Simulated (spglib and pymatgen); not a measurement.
DyB2Os: orthorhombic, a = 5.9094 Å, b = 5.3105 Å, c = 6.3815 Å, α = 90.00°, β = 90.00°, γ = 90.00°.

Q: Give the spacings of the planes (1 -1 3) and (-2 1 2) and the angle between them.

A: d(1 -1 3) = 1.873 Å, d(-2 1 2) = 2.007 Å, angle between normals 78.2°; both lie in the zone [-5 -8 -1].

Q: Give the spacings of the planes (320) and (213) and the angle between them.

A: d(320) = 1.582 Å, d(213) = 1.642 Å, angle between normals 50.9°; both lie in the zone [6 -9 -1].

Q: Compute d for (0 -1 1) and (301) and their interplanar angle.

A: d(0 -1 1) = 4.082 Å, d(301) = 1.882 Å, angle between normals 79.1°; both lie in the zone [-1 3 3].

Structure: Materials Project mp-1189918, relaxed with DFT. By spglib and pymatgen, symprec 0.01 Å.
